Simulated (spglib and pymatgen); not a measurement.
CsCuCl₃: a form to analyse

An unreduced description of a crystal follows.

```xyz
10
Lattice="-5.7238 -7.0749 2.6469 -12.7307 -5.8035 0.9908 6.5212 -6.8532 -0.5744" Properties=species:S:1:pos:R:3 pbc="T T T"
Cl     1.3255   -11.2408     1.0258
Cl    -5.9701    -7.8308     2.2333
Cl    -2.4606   -10.5538     0.1309
Cl    -9.7563    -7.1439     1.3384
Cl    -4.8684   -11.2402     2.3728
Cl    -9.2861   -14.2194     2.6382
Cs    -0.0025    -7.6105     0.7109
Cs    -8.4086   -10.5492     1.7432
Cu    -4.2145    -9.1834     1.1856
Cu   -16.7024   -12.1960     3.2917
```

What is the symmetry of this crystal? Give space group, standard cell and sites.

Hexagonal, point group 6mm, Pearson symbol hP10; the primitive cell holds 10 atoms. Sites, in one of the equivalent choices of origin:

Space group P6₃mc (No. 186); a = b = 7.3113 Å, c = 6.0305 Å, α = β = 90.00°, γ = 120.00°

```tsv
atom	site	symmetry	x	y	z
Cs	2b	3m.	0.6667	0.3333	0.2552
Cu	2a	3m.	0.0000	0.0000	0.0238
Cl	6c	.m.	0.1532	0.3064	0.2753
```

Structure: Materials Project mp-567366, relaxed with DFT. Analysis: spglib and pymatgen, 0.01 Å.
